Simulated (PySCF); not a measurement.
Gas-phase reaction: Ge2H6 + 2 GeCl2 ⇌ 4 GeHCl + H2

Energies from PySCF, thermal terms from the rigid-rotor harmonic-oscillator model, ideal gas at 1 bar. † marks an energy on the PBE0/def2-TZVP geometry and frequencies; other levels use their own. 6-31G* has spherical d functions here. All species are closed-shell singlets. B3LYP is the form with VWN-RPA correlation. Ge: all electrons, no relativistic terms. GeHCl: computed as isolated molecules; such fragments, hydroxides, amides, oligomers or adducts are transient or little studied in the gas.

| level | ΔH°(298 K), kJ |
|---|---|
| B3LYP/6-31G* | ___ |
| HF/6-31G* | 344 |
| HF/def2-TZVP† | ___ |
| M06-2X/def2-TZVP† | ___ |
| PBE0/def2-QZVP† | ___ |
| PBE0/def2-SVP† | 420 |
| LDA/def2-TZVP† | 468 |
| ωB97X-V/def2-TZVP† | 404 |

Question: Fill in the missing entries.

Answer: 
- B3LYP/6-31G*, ΔH°(298 K), kJ: 342
- HF/def2-TZVP†, ΔH°(298 K), kJ: 345
- M06-2X/def2-TZVP†, ΔH°(298 K), kJ: 366
- PBE0/def2-QZVP†, ΔH°(298 K), kJ: 403
